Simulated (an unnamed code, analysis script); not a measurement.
# Free-standing triangular Os monolayer, spacing 3.288 Å: anisotropy, cost against accuracy, part 2 of 2

Which way do the moments of a free-standing triangular Os monolayer, spacing 3.288 Å point, and how firm is the answer?

unnamed code; PBE, PAW set soft_1.

So far, largest orbital moment of the d or f shell (μB): step 4 (moments along the normal, mesh 13×13×1) 0.696; step 5 (direction in plane, along a) 0.626; step 6 (direction in plane, across a) 0.618; step 7 (k-mesh 19×19×1) 0.686.

### 8. Force theorem on 19×19×1

Level of this step: unnamed-code DFT, anisotropy from one collinear run by second variation and the force theorem; PBE, PAW set soft_1; PAW set soft_1 (unnamed code).

The force theorem adds spin–orbit coupling to the states of one collinear run, with charge and longitudinal magnetisation frozen, and gives all directions at once.

Input file input.yaml:

```yaml
crystal:
  lattice:
    - [3.288, 0.0, 0.0]
    - [-1.644, 2.847492, 0.0]
    - [0.0, 0.0, 14.0]
  atoms:
    - { symbol: Os, position: [0.0, 0.0, 0.5], spin: 2.34 }
magnetization:
  spin_polarized: true
kpoints:
  mp_grid: { grid: [19, 19, 1] }
hamiltonian:
  xc: pbe
  pseudopotentials: { kind: paw, paw: { folder: soft_1 } }
scf:
  occupations: { method: fermi_dirac, width: 0.05 }
  max_iter: 120
  convergence: { dr2_threshold: 1.0e-08 }
  lower_state_search: "off"
basis:
  ecutwfc: 420.0
output:
  eigenstates:
    nscf_kmesh: { grid: [19, 19, 1] }
    top_band: c60
    magnetocrystalline_anisotropy:
      directions:
        - [0, 0, 1]
        - [1.0, 0.0, 0.0]
        - [0.0, 1.0, 0.0]
        - [0.707107, 0.0, 0.707107]
checkpoint:
  read: start
```

Launch:

```console
$ dft run input.yaml --threads 1 --pin off --max-ram 2048MiB --backend cpu --events-out ev --progress --plain --runs-dir out
```

Numbers of over 12 decimals in the logs are rounded to 6 here.

Output:

```text
Warning: checkpoint.read: spin seed differs: saved <digest>, current <digest>; the loaded state replaces the seed-built initial guess (but the starting_ns of a DFT+U solve that opens without the state's occupation matrices), so the run may converge into the producing seed's basin, or, where the symmetry group that follows from this deck's starting moments and starting_ns does not hold the saved magnetisation, lose th [...]
[...]
Crystal: 1 atoms, lattice volume = 131.076 Å³
Basis set: ecut = 420 eV, 2627 PW (Γ)
Bands: 14, of which v1, the nominal top of the filled ones, is band 8 counted from 1 (7 counted from 0)
Symmetry: 24 space group operations
[...]
k-points: 40 of 361
[...]
SCF iter   1: F=—  HF=-11380.516284 eV  |F-HF|=—  |Δ(HF+E_count)|=         —  Δρ=7.32e-7 (↑4.30e-7 ↓7.32e-7)  dr2=1.38e-9  dr2_m=2.51e-10  M=2.551 μB ∫|m|=2.556 μB  β_m=0.30  ethr=6.67e-8  ⟨swp⟩=4.2  Hψ=9835  notcnv=0
eigensolver tolerance schedule: the retry pair's looser diagonalisation over-reported the residual by 7740.56 of it (diagonalisation noise at 0.20 of the residual, at the tolerance the schedule requests for it); recorded, not acted on — ethr = c·dr2/N_el stays at c = 1.0e-1
[...]
SCF iter   2: F=—  HF=-11380.516285 eV  |F-HF|=—  |Δ(HF+E_count)|=   5.22e-7  Δρ=5.38e-7 (↑5.30e-7 ↓5.38e-7)  dr2=3.74e-10  dr2_m=2.56e-10  M=2.551 μB ∫|m|=2.556 μB  β_m=0.55  ethr=8.62e-12  ⟨swp⟩=6.1  Hψ=4218  notcnv=0
SCF iter   3: F=-11380.516285 eV  HF=-11380.516285 eV  |F-HF|=3.13e-10  |Δ(HF+E_count)|=   1.83e-9  Δρ=3.16e-7 (↑2.02e-7 ↓3.16e-7)  dr2=1.05e-10  dr2_m=6.08e-11  M=2.551 μB ∫|m|=2.556 μB  ethr=2.34e-12  ⟨swp⟩=1.1  Hψ=3113  notcnv=0
SCF 1 converged in 3 iterations: F = -11380.516285 eV  dr2 = 1.05e-10
[...]
NSCF: frozen V_eff on 40 k-points
Magnetocrystalline anisotropy: 0 of 40 k-points coupled
Magnetocrystalline anisotropy: 40 of 40 k-points coupled
SCF converged after 3 iterations
Magnetization: 2.5512 μB (9.2756 up, 6.7244 down)
Absolute magnetization: 2.5561 μB (∫|ρ↑−ρ↓|, with the PAW one-centre terms)
[...]
Per-site moments (μB) at R_I (Å): [(2.335943, 1.356300)]
Free energy (F): -11380.516285 eV
[...]
Internal energy: -11380.503237 eV  (E = F + TS)
E sigma→0 (E₀):  -11380.509761 eV
Entropy (-TS):   -0.013048 eV (-13.048 meV/atom)
Fermi energy:    -1.533759 eV
[...]
--- Band table (eV; the first three rows and the last of 80) ---
  k-point 0 ↑: bands = [... 4 lower, -6.3450, -3.8626, -2.9604, -2.9604, -2.2830, -2.2830, -0.3064, 2.9149, ... 2 higher]
  k-point 1 ↑: bands = [... 4 lower, -6.2744, -3.8482, -2.9880, -2.9188, -2.3721, -2.2920, -0.1853, 2.9639, ... 2 higher]
  k-point 2 ↑: bands = [... 4 lower, -6.0664, -3.8068, -3.0620, -2.7964, -2.5890, -2.3179, 0.1292, 3.1108, ... 2 higher]
  k-point 39 ↓: bands = [... 4 lower, -2.3392, -2.0937, -1.8860, -1.6766, -0.6663, 2.0884, 4.0593, 4.9924, ... 2 higher]
```

It took 77 s on 1 thread of Arm Neoverse V1, shared host; peak memory 0.53 GiB.

magnetocrystalline_anisotropy.tsv:

```text
# direction_x	direction_y	direction_z	energy_mev	energy_tetrahedra_mev	beyond_first_order_mev	atom_0_mev	spread_mev	spread_tetrahedra_mev	orbital_0_along_direction_mub
# format = dft-magnetocrystalline-anisotropy/3
# nscf_kmesh_grid = 19 19 1
# nscf_kmesh_shift = 0 0 0
# n_bands = 68
# occupation_method = fermi_dirac
# smearing_width_ev = 0.05
# xc_rung = gga
# a1_ang = 3.288 0 0
# a2_ang = -1.644 2.84749 0
# a3_ang = 0 0 14
# atom = 0 Os 0 0 0.5
# kernel_functional = own
# kernel_scale = 1.05699
# goldstone_residual = 0.030057
# bands_end_over_fermi_ev = 32.0179
# easy_direction_run = 0
# easy_direction_tetrahedra = 0
0	0	1	0	0	5.57445	0	0	0	0.578313
1	0	0	40.5987	41.6113	1.12767	33.4403	4.81213	5.60414	0.474714
0	1	0	40.8406	41.9847	1.13418	33.8384	4.59024	3.95257	0.467416
0.707107	0	0.707107	18.8005	19.5793	2.89691	15.4199	2.56215	4.15774	0.526113
```

### 9. Moments along the normal, mesh 25×25×1

The anisotropy is a small difference of large sums over k, so the mesh is changed to 25×25×1.

input.yaml, the sections that differ from step 8:

```yaml
crystal:
  lattice:
    - [3.288, 0.0, 0.0]
    - [-1.644, 2.847492, 0.0]
    - [0.0, 0.0, 14.0]
  atoms:
    - { symbol: Os, position: [0.0, 0.0, 0.5], spin: 2.34, spin_axis: [0.0, 0.0, 1.0] }
kpoints:
  mp_grid: { grid: [25, 25, 1] }
hamiltonian:
  xc: pbe
  noncollinear_xc: locally_collinear
  pseudopotentials: { kind: paw_fr, paw: { folder: soft_1 } }
magnetization:
  noncollinear: true
  spin_orbit: true
output:
  hubbard: { sites: [{ species: Os, l: d }] }
# scf, basis: as in step 8
# checkpoint: removed
```

Output:

```text
[...]
Crystal: 1 atoms, lattice volume = 131.076 Å³
Basis set: ecut = 420 eV, 2627 PW (Γ)
Bands: 24, of which v1, the nominal top of the filled ones, is band 16 counted from 1 (15 counted from 0)
Symmetry: 12 space group operations + 12 with time reversal
[...]
k-points: 65 of 625 (time reversal used)
Projection manifold: j_resolved (fully-relativistic pseudo-atomic orbitals)
[...]
k-point 1: bands = [... 12 lower, -2.7924, -2.5955, -2.5743, -1.7982, -1.5599, -1.3609, -0.8109, -0.3157, ... 4 higher]
  k-point 2: bands = [... 12 lower, -2.8505, -2.6075, -2.5556, -1.8722, -1.5387, -1.3517, -0.9588, -0.4118, ... 4 higher]
  k-point 64: bands = [... 12 lower, -2.8968, -2.4569, -2.0975, -2.0184, -1.5990, -0.6699, 1.1164, 2.0129, ... 4 higher]
--- Occupation matrices: 1 shell (Löwdin-built; ε = 2.00e-2, provisional) ---
  Os0 d_5D: site group D6h (6/mmm)
[...]
[key lines of the parts left out:]
SCF converged after 15 iterations
Magnetization: |M| = 2.3511 μB,  M = (+0.0000, -0.0000, +2.3511) μB
Free energy (F): -11409.972435 eV
Fermi energy:    -1.518665 eV
```

It took 82 s on 1 thread; peak memory 0.7 GiB.

It ends ferromagnetic, with 2.14 μB on the largest site. The orbital moment of Os no. 1 has a size of 0.69 μB.

### 10. Moments along the normal, mesh 33×33×1

The anisotropy is a small difference of large sums over k, so the mesh is changed to 33×33×1.

input.yaml, as its differences from that of step 9:

```diff
@@ -8,3 +8,3 @@
 kpoints:
-  mp_grid: { grid: [25, 25, 1] }
+  mp_grid: { grid: [33, 33, 1] }
 hamiltonian:
```

Output:

```text
[...]
Crystal: 1 atoms, lattice volume = 131.076 Å³
Basis set: ecut = 420 eV, 2627 PW (Γ)
Bands: 24, of which v1, the nominal top of the filled ones, is band 16 counted from 1 (15 counted from 0)
Symmetry: 12 space group operations + 12 with time reversal
[...]
k-points: 108 of 1089 (time reversal used)
Projection manifold: j_resolved (fully-relativistic pseudo-atomic orbitals)
[...]
k-point 1: bands = [... 12 lower, -2.7861, -2.5954, -2.5743, -1.7879, -1.5640, -1.3623, -0.7900, -0.3080, ... 4 higher]
  k-point 2: bands = [... 12 lower, -2.8184, -2.6023, -2.5653, -1.8343, -1.5545, -1.3597, -0.8780, -0.3697, ... 4 higher]
  k-point 107: bands = [... 12 lower, -2.9036, -2.4300, -2.1182, -2.0064, -1.6183, -0.6700, 1.1253, 2.0143, ... 4 higher]
--- Occupation matrices: 1 shell (Löwdin-built; ε = 2.00e-2, provisional) ---
  Os0 d_5D: site group D6h (6/mmm)
[...]
[key lines of the parts left out:]
SCF converged after 14 iterations
Magnetization: |M| = 2.3451 μB,  M = (-0.0000, -0.0000, +2.3451) μB
Free energy (F): -11409.972959 eV
Fermi energy:    -1.522007 eV
```

Run time: 2.1 min. Hardware: 1 thread; peak memory 0.89 GiB.

It ends ferromagnetic, with 2.13 μB on the largest site. The orbital moment of Os no. 1 has a size of 0.70 μB.

The spin–orbit runs not shown (10) differ from those above in the direction alone.

### 11. Levels side by side

Moments typed tilted by 45 degrees turned away from that direction in at least one run, so that direction is left out.

Directions (Cartesian, up to a sign that does not matter): normal = (0, 0, 1); in plane, along a = (1, 0, 0); in plane, across a = (0, 1, 0).

Energies by direction:

| method | basis | mesh | smearing (eV) | E normal (meV/cell) | E in plane, along a (meV/cell) | E in plane, across a (meV/cell) | cost of the runs that converged (core minutes) |
| --- | --- | --- | --- | --- | --- | --- | --- |
| self-consistent | PAW set soft_1 | 13x13x1 | 0.05 | 0 | 46.69 | 46.74 | 3.482 |
| self-consistent | PAW set soft_1 | 19x19x1 | 0.05 | 0 | 42.22 | 42.56 | 8.768 |
| force theorem | PAW set soft_1 | 19x19x1 | 0.05 | 0 | 40.6 | 40.84 | 1.276 |
| self-consistent | PAW set soft_1 | 25x25x1 | 0.05 | 0 | 42.64 | 42.89 | 13.58 |
| self-consistent | PAW set soft_1 | 33x33x1 | 0.05 | 0 | 42.53 | 42.81 | 26.18 |

Atoms are numbered from 1 in the order of the input (the log counts from 0); those that repeat these sizes, with either sign, are left out. Spin and orbital moments of the d and f shells:

| method | basis | mesh | direction | atom | shell spin along it (μB) | orbital moment along it (μB) |
| --- | --- | --- | --- | --- | --- | --- |
| self-consistent | PAW set soft_1 | 13x13x1 | normal | Os no. 1 | 2.243 | 0.6962 |
| self-consistent | PAW set soft_1 | 13x13x1 | in plane, along a | Os no. 1 | 2.194 | 0.6261 |
| self-consistent | PAW set soft_1 | 13x13x1 | in plane, across a | Os no. 1 | 2.192 | 0.6181 |
| self-consistent | PAW set soft_1 | 19x19x1 | normal | Os no. 1 | 2.211 | 0.6857 |
| self-consistent | PAW set soft_1 | 19x19x1 | in plane, along a | Os no. 1 | 2.147 | 0.6327 |
| self-consistent | PAW set soft_1 | 19x19x1 | in plane, across a | Os no. 1 | 2.148 | 0.6246 |
| self-consistent | PAW set soft_1 | 25x25x1 | normal | Os no. 1 | 2.231 | 0.6944 |
| self-consistent | PAW set soft_1 | 25x25x1 | in plane, along a | Os no. 1 | 2.143 | 0.6313 |
| self-consistent | PAW set soft_1 | 25x25x1 | in plane, across a | Os no. 1 | 2.143 | 0.6235 |
| self-consistent | PAW set soft_1 | 33x33x1 | normal | Os no. 1 | 2.228 | 0.698 |
| self-consistent | PAW set soft_1 | 33x33x1 | in plane, along a | Os no. 1 | 2.144 | 0.6293 |
| self-consistent | PAW set soft_1 | 33x33x1 | in plane, across a | Os no. 1 | 2.143 | 0.6214 |

### 12. What came out

```yaml
easy_direction_among_those_tried_spin_orbit_part: normal
hardest_less_easiest_direction_mesh_33x33x1: 42.8 meV a cell of 1 atom
orbital_moment_of_os_no_1_along_its_axis_moments_normal: 0.698 μB
```

**Reading.** The easy direction among those tried is normal, by 42.8 meV a cell against the hardest one tried, on the mesh 33x33x1. All levels agree on the spin–orbit part's easy direction. E(in plane, along a) − E(normal) runs from 40.6 to 46.7 meV over the levels, while their cost spans 1.3 to 26 core minutes. On Os no. 1 the orbital moment's part along the typed axis, for moments normal, is parallel to the spin, 31 % of it. Magnetic dipole terms are not in these energies. Point dipoles of the size of the site spins add -0.057 meV for «in plane, along a» and -0.057 meV for «in plane, across a» against «normal», which leaves the lowest direction as it is. All of this holds for the ferromagnetic order, the only one run; whether the real compound orders so is not tested. Energies are free energies at a smearing of 0.05 eV, and with partly filled levels differences shift, at times strongly, as the smearing goes to zero. The cell was taken as built, with atoms unrelaxed. In doubt: the program's search for lower states was switched off, so a lower magnetic state than those reached may exist.

[Logs and program files are shortened in this print: banners, set-up blocks, solver, clock and traceback lines can be left out without a mark of their own.]

[Logs are printed without paths, hosts, clocks, repeated set-up lines and the standing remarks that a program may print on its own settings, such as how far it seeks lower states.]

[Hosts, paths, dates, database ids (printed as entryN), source tags and the programs' standing remarks are cut or masked in the printed files.]
